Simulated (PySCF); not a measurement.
Gas-phase reaction: BF(OH)2 + BF3 → BF3.H2O + BOF

Method: PySCF energies plus ideal-gas RRHO corrections (1 bar). † marks an energy on the PBE0/def2-TZVP geometry and frequencies; other levels use their own. MP2 and CCSD(T) freeze the core. All species are closed-shell singlets. B3LYP is the form with VWN-RPA correlation. Adducts (BF3.H2O) have no counterpoise correction, and HF, PBE, BLYP, B3LYP and PBE0 lack dispersion. BF(OH)2, BF3.H2O: computed as isolated molecules; such fragments, hydroxides, amides, oligomers or adducts are transient or little studied in the gas. MP2 isn't extrapolated to the basis-set limit; its ΔH°(298 K) is 182.1 kJ in def2-SVP and 190.9 kJ in def2-TZVPP. CCSD(T) isn't extrapolated to the basis-set limit; its ΔH°(298 K) is 186.8 kJ in def2-SVP and 196.6 kJ in def2-TZVPP. The harmonic model lacks anharmonicity and excited electronic states, which grow with temperature; levels with a mode under 35 cm⁻¹ are left out. Internal rotation in BF(OH)2, BF3.H2O is treated as a harmonic vibration of one conformer, which makes the entropy rough.

ΔH° and ΔS° at 298 K: B3LYP/def2-TZVP† 198 kJ, 15 J/K; CCSD(T)/def2-TZVPP† 197 kJ, 15 J/K; M06-2X/def2-TZVP† 204 kJ, 15 J/K; MP2/def2-SVP† 182 kJ, 15 J/K; MP2/def2-TZVPP† 191 kJ, 15 J/K; PBE/def2-SVP 186 kJ, 8 J/K.

### Question
With the heat capacities included, give log10 K (1 bar) at 600, 1000, 1200, 1600, 1800 K from B3LYP/def2-TZVP†, CCSD(T)/def2-TZVPP†, M06-2X/def2-TZVP†, MP2/def2-SVP†, MP2/def2-TZVPP†, PBE/def2-SVP.

### Answer
```csv
T (K),B3LYP/def2-TZVP†,CCSD(T)/def2-TZVPP†,M06-2X/def2-TZVP†,MP2/def2-SVP†,MP2/def2-TZVPP†,PBE/def2-SVP
600,-16.3,-16.2,-16.9,-15.0,-15.7,-15.6
1000,-9.3,-9.2,-9.6,-8.5,-8.9,-9.0
1200,-7.5,-7.4,-7.8,-6.8,-7.2,-7.3
1600,-5.3,-5.2,-5.5,-4.7,-5.0,-5.2
1800,-4.5,-4.5,-4.7,-4.1,-4.3,-4.5
```
